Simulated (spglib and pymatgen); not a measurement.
Space group P4/nmm, origin choice 1 (No. 129); a = b = 4.0490 Å, c = 6.7890 Å, α = β = γ = 90.00°

| atom | site | symmetry | x | y | z |
|---|---|---|---|---|---|
| Nd | 2c | 4mm | 0.5000 | 0.0000 | 0.1741 |
| Cl | 2c | 4mm | 0.0000 | 0.5000 | 0.3721 |
| O | 2a | -4m2 | 0.0000 | 0.0000 | 0.0000 |

Question: Expand the sites to the full conventional cell.

Answer: 6 atoms, in fractional coordinates:

```
atom       x       y       z
----  ------  ------  ------
Nd    0.0000  0.5000  0.8259
Nd    0.5000  0.0000  0.1741
Cl    0.0000  0.5000  0.3721
Cl    0.5000  0.0000  0.6279
O     0.0000  0.0000  0.0000
O     0.5000  0.5000  0.0000
```

Coordinates from mp-23058 of the Materials Project (computed, not measured). (spglib and pymatgen; tolerance 0.01 Å.)
